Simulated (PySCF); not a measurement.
Gas-phase reaction: B3N3Cl3H3 + 2 H2BNH2 ⇌ 4 BH2 + BCl3.NH3 + 4 N

Computed with PySCF (xtb for GFN2) and rigid-rotor harmonic-oscillator thermochemistry at 1 bar. † marks an energy on the PBE0/def2-TZVP geometry and frequencies; other levels use their own. MP2 freezes the core. Open shells (unrestricted): BH2 (multiplicity 2), N (multiplicity 4); the rest are closed-shell singlets. GFN2 has no spin-polarisation term. Adducts (BCl3.NH3) have no counterpoise correction, and HF, PBE, BLYP, B3LYP and PBE0 lack dispersion. H2BNH2, BCl3.NH3: computed as isolated molecules; such fragments, hydroxides, amides, oligomers or adducts are transient or little studied in the gas. MP2 isn't extrapolated to the basis-set limit.

M06-2X/def2-TZVP† gives ΔH°(298 K) = 3805 kJ.

Problem. What do MP2/def2-SVP†, ωB97M-V/def2-TZVP†, GFN2-xTB give?

Solution. MP2/def2-SVP†: 3692 kJ; ωB97M-V/def2-TZVP†: 3858 kJ; GFN2-xTB: 5179 kJ. For scale, ΔH°(298 K) is 3805 kJ at this level, 3858 kJ at ωB97M-V/def2-TZVP†, and runs from 2453 to 5179 kJ over the 18 levels computed.
